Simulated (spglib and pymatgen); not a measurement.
**PrSiOs$_{2}$C in Cmcm**

Space group Cmcm (No. 63); a = 3.997 Å, b = 11.120 Å, c = 7.219 Å, α = β = γ = 90.00°

| atom | site | symmetry | x | y | z |
|---|---|---|---|---|---|
| Pr | 4c | m2m | 0.0000 | 0.5490 | 0.2500 |
| Si | 4c | m2m | 0.0000 | 0.2701 | 0.2500 |
| Os | 8f | m.. | 0.0000 | 0.1663 | 0.5602 |
| C | 4a | 2/m.. | 0.0000 | 0.0000 | 0.0000 |

In the conventional cell, repeated periodically, the C atom at (0.0000, 0.0000, 0.0000) of the first cell is removed; no atom relaxes.

**Question.** Which space group has the crystal after this change?

**Answer.** Monoclinic, point group 2/m (order 4, from 8), Pearson symbol mP19. Sites in one of the equivalent settings:

Space group P2/m (No. 10); a = 7.2192 Å, b = 3.9973 Å, c = 11.1202 Å, α = β = γ = 90.00°

```csv
atom,site,symmetry,x,y,z
Pr,2m,m,0.2500,0.0000,0.5490
Pr,2n,m,0.2500,0.5000,0.0490
Si,2n,m,0.7500,0.5000,0.2299
Si,2m,m,0.2500,0.0000,0.2701
Os,2m,m,0.5602,0.0000,0.1663
Os,2n,m,0.4398,0.5000,0.3337
Os,2n,m,0.0602,0.5000,0.3337
Os,2m,m,0.0602,0.0000,0.8337
C,1d,2/m,0.5000,0.0000,0.0000
C,1h,2/m,0.5000,0.5000,0.5000
C,1f,2/m,0.0000,0.5000,0.5000
```

Coordinates from mp-1209299 of the Materials Project (computed, not measured). (spglib and pymatgen; tolerance 0.01 Å.)
